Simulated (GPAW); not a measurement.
A self-consistent single point of KF (I4mm, 2 atoms in the cell) with GPAW.

Method: PBE, GPAW PAW datasets PBE (gpaw-data 1.0.1) (plane waves; GPAW).

```
CELL_PARAMETERS angstrom
      0.00000     2.68838     2.68838
      2.68838     0.00000     2.68838
      2.68838     2.68838     0.00000
ATOMIC_POSITIONS crystal
  K  0.00930 0.00930 0.99070
  F  0.50000 0.50000 0.50000
```

Reference input (self-consistent single point, DFT PBE, plane waves, GPAW PAW datasets PBE (gpaw-data 1.0.1)): mode = pw; ecut = 950 eV; xc = PBE; kpts = 4 4 4; mesh shift (steps) = 0 0 0; occupations.name = fermi-dirac; occupations.width = 0.05 eV; nbands = -4; convergence.density = 1e-05 e/electron; convergence.energy = 1e-05 eV/electron; convergence.bands = -2; symmetry.symmorphic = false. This run's input differs from it in these lines:

```diff
@@ -1,2 +1,3 @@
 from ase import Atoms
+from ase.dft.kpoints import monkhorst_pack
 from ase.units import GPa
@@ -14,3 +15,3 @@
             xc='PBE',
-            kpts={'size': (4, 4, 4), 'gamma': True},
+            kpts=monkhorst_pack((5, 5, 5)) + [0.5 / 5, 0.5 / 5, 0.5 / 5],
             occupations={'name': 'fermi-dirac', 'width': 0.05},
```

Output, abridged:

```
     iter     time        total  log10-change:
                         energy   eigst   dens
iter:   1 --:--:--    -9.201970   +2.21
iter:   2 --:--:--    -9.024682   +1.26  -1.25
iter:   3 --:--:--    -8.519066   +0.76  -1.29
iter:   4 --:--:--    -8.521211   -0.15  -1.45
iter:   5 --:--:--    -8.532106   -0.63  -1.47
   [... 3 lines left out ...]
iter:   9 --:--:--    -8.493488   -1.82  -2.46
iter:  10 --:--:--    -8.492712   -2.48  -2.64
iter:  11 --:--:--    -8.492446   -2.96  -3.06
iter:  12 --:--:--    -8.492446   -3.15  -3.71
iter:  13 --:--:--    -8.492445c  -3.29  -4.06
iter:  14 --:--:--    -8.492446c  -3.66  -4.09
iter:  15 --:--:--    -8.492446c  -3.66  -4.00
iter:  16 --:--:--    -8.492446c  -3.93  -4.04
iter:  17 --:--:--    -8.492445c  -4.36  -4.05
   [... 5 lines left out ...]
iter:  23 --:--:--    -8.492444c  -6.23  -4.58
iter:  24 --:--:--    -8.492444c  -6.32  -4.64
iter:  25 --:--:--    -8.492444c  -6.43  -4.96
iter:  26 --:--:--    -8.492444c  -6.96  -4.98
iter:  27 --:--:--    -8.492444c  -7.32  -5.04c
iter:  28 --:--:--    -8.492444c  -7.52c -5.06c
Converged after 28 iterations.

Dipole moment: (0.000000, 0.000000, -1.024381) |e|*Ang

Energy contributions relative to reference atoms: (reference = -19096.334004)

Kinetic:         +5.666633
Potential:       -4.222349
External:        +0.000000
XC:              -9.283604
Entropy (-ST):   -0.000000
Local:           -0.653124
SIC:             +0.000000
--------------------------
Free energy:     -8.492444
Extrapolated:    -8.492444

Showing only first 2 kpts
 Kpt  Band  Eigenvalues  Occupancy
  0     6     -0.51972    2.00000
  0     7     -0.50035    2.00000
  0     8      6.55495    0.00000
  0     9      9.49245    0.00000

  1     6     -0.69228    2.00000
  1     7     -0.56396    2.00000
  1     8      8.00059    0.00000
  1     9      9.10414    0.00000

Fermi level: 1.21650

Gap: 6.394 eV
Transition (v -> c):
  (s=0, k=5, n=7, [0.10, 0.10, 0.10]) -> (s=0, k=5, n=8, [0.10, 0.10, 0.10])
No difference between direct/indirect transitions
Energy (eV): -8.492444

Forces in eV/Ang:
  0 K     0.00000    0.00000   -0.07366
  1 F     0.00000    0.00000    0.07362

Stress tensor:
    -0.000353     0.000000     0.000000
     0.000000    -0.000353    -0.000000
     0.000000    -0.000000    -0.001096
Stress (GPa, Voigt): [-0.0565 -0.0565 -0.1757 -0.      0.      0.    ]
```

The run converged in 28 iterations. GPAW prints stress with tension positive. Against the reference run the free energy stays essentially unchanged (within 1 meV/atom), the largest force stays at 0.074 eV/Å and the gap on the mesh goes from 6.086 to 6.394 eV. The full log also holds: “Note: your k-points are not as symmetric as your crystal!”.

At such cutoffs GPAW's stress carries a finite-basis (Pulay) error, which enters relaxed cells too; its log prints stress with tension positive.

The starting cell has typed, rounded lattice constants, without a prior relaxation at this level. Its lattice was rescaled by up to half a per cent. One atom was moved a little off its site on purpose. Another mesh or the band path of this cell gives a smaller gap, so this value is not converged in the mesh.

Cost on one core of a shared machine: roughly 50 s.
